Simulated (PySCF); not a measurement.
Gas-phase reaction: GaH₃ + NH₃ + 2 HCl ⇌ GaCl₂NH₂ + 6 H

Computed with PySCF and rigid-rotor harmonic-oscillator thermochemistry at 1 bar. † marks an energy on the PBE0/def2-TZVP geometry and frequencies; other levels use their own. CCSD(T) freezes the core. 6-31G* has spherical d functions here. Open shells (unrestricted): H (multiplicity 2); the rest are closed-shell singlets. B3LYP is the form with VWN-RPA correlation. Ga: all electrons, no relativistic terms. GaH₃, GaCl₂NH₂: computed as isolated molecules; such fragments, hydroxides, amides, oligomers or adducts are transient or little studied in the gas. CCSD(T) isn't extrapolated to the basis-set limit; its ΔH°(298 K) is 984.0 kJ in def2-SVP and 1045.0 kJ in def2-TZVPP. The harmonic model lacks anharmonicity and excited electronic states, which grow with temperature; levels with a mode under 35 cm⁻¹ are left out. Soft modes under 120 cm⁻¹ make the harmonic entropy rough for GaCl₂NH₂. Warning, point group unlike the PBE0 one: GaCl₂NH₂ (B3LYP/6-31G*, PBE/def2-SVP).

ΔH° and ΔS° at 298 K: B3LYP/6-31G* 1047 kJ, 247 J/K; BLYP/def2-TZVP† 1066 kJ, 252 J/K; CCSD(T)/def2-SVP† 984 kJ, 252 J/K; PBE/def2-SVP 972 kJ, 249 J/K; r2SCAN/def2-TZVP† 1014 kJ, 252 J/K; ωB97M-V/def2-TZVP† 1042 kJ, 252 J/K.

Problem. With the heat capacities included, give log10 K (1 bar) at 500, 1200, 1400, 1600, 2000 K from B3LYP/6-31G*, BLYP/def2-TZVP†, CCSD(T)/def2-SVP†, PBE/def2-SVP, r2SCAN/def2-TZVP†, ωB97M-V/def2-TZVP†.

Solution. 
```csv
T (K),B3LYP/6-31G*,BLYP/def2-TZVP†,CCSD(T)/def2-SVP†,PBE/def2-SVP,r2SCAN/def2-TZVP†,ωB97M-V/def2-TZVP†
500,-96.1,-97.7,-89.2,-88.1,-92.3,-95.2
1200,-30.3,-30.8,-27.2,-26.9,-28.6,-29.8
1400,-23.4,-23.8,-20.7,-20.5,-21.9,-22.9
1600,-18.2,-18.5,-15.8,-15.6,-16.8,-17.7
2000,-10.9,-11.0,-8.9,-8.8,-9.7,-10.4
```
